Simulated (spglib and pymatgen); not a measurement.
## CoNi(SbS)2 in P2₁

Space group P2₁ (No. 4); a = 5.876 Å, b = 5.885 Å, c = 5.882 Å, α = 90.00°, β = 90.15°, γ = 90.00°

```json
[
 {"atom": "Co", "site": "2a", "symmetry": "1", "x": "0.4806", "y": "0.5205", "z": "0.2297"},
 {"atom": "Ni", "site": "2a", "symmetry": "1", "x": "0.0218", "y": "0.4789", "z": "0.7286"},
 {"atom": "Sb", "site": "2a", "symmetry": "1", "x": "0.8636", "y": "0.3703", "z": "0.1197"},
 {"atom": "Sb", "site": "2a", "symmetry": "1", "x": "0.3732", "y": "0.1341", "z": "0.3832"},
 {"atom": "S", "site": "2a", "symmetry": "1", "x": "0.1250", "y": "0.6185", "z": "0.3669"},
 {"atom": "S", "site": "2a", "symmetry": "1", "x": "0.6158", "y": "0.8778", "z": "0.1263"}
]
```

Task: Do the factor-group analysis of the Γ-point phonons.

Result: Point group 2, 12 atoms in the primitive cell, 36 modes. Γ = 18A + 18B. Acoustic: A + 2B. IR active: 17A + 16B. Raman active: 17A + 16B. Silent: none. (Labels as in phonopy's character tables, standard setting.)

The structure is the DFT-relaxed one (GGA, GGA+U or r2SCAN) of Materials Project entry mp-1226074. Worked out with spglib and pymatgen to 0.01 Å.
